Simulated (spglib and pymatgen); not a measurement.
**NdBPt4 structure problem**

A powder of NdBPt4 is hexagonal.

Simulated powder pattern, Cu Kα, λ = 1.54184 Å (kinematic, ideal powder, no thermal factors, no anomalous dispersion; the 18 strongest lines at most, above 1 %, up to 2θ = 90°):

```
2θ (°)  I/Imax (%)
------  ----------
18.78           31
29.97           35
34.90           36
35.03           42
38.10           92
39.93           31
40.04           26
40.56          100
45.05           55
47.31           12
52.71           27
63.50           14
63.88           26
68.84           37
70.29           12
73.51           33
79.64           25
87.77           13
```

Task: What lattice and cell parameters give these lines?

Result: Centring P, a = 5.455 Å, b = 5.455 Å, c = 7.686 Å, α = 90.00°, β = 90.00°, γ = 120.00°. Lines: 18.78° (1 0 -1 0), 29.97° (1 0 -1 2), 34.90° (1 1 -2 1), 35.03° (0003), 38.10° (2 0 -2 0), 39.93° (2 0 -2 1), 40.04° (1 0 -1 3), 40.56° (1 1 -2 2), 45.05° (2 0 -2 2), 47.31° (0004), 52.71° (2 0 -2 3), 63.50° (2 1 -3 3), 63.88° (3 0 -3 2), 68.84° (2 2 -4 0), 70.29° (1 1 -2 5), 73.51° (2 0 -2 5), 79.64° (2 2 -4 3), 87.77° (2 2 -4 4). The structure behind the pattern has space group P6/mmm (No. 191); the lines alone need not fix it.

The structure is the DFT-relaxed one (GGA, GGA+U or r2SCAN) of Materials Project entry mp-1209829. Analysis: spglib and pymatgen, 0.01 Å.
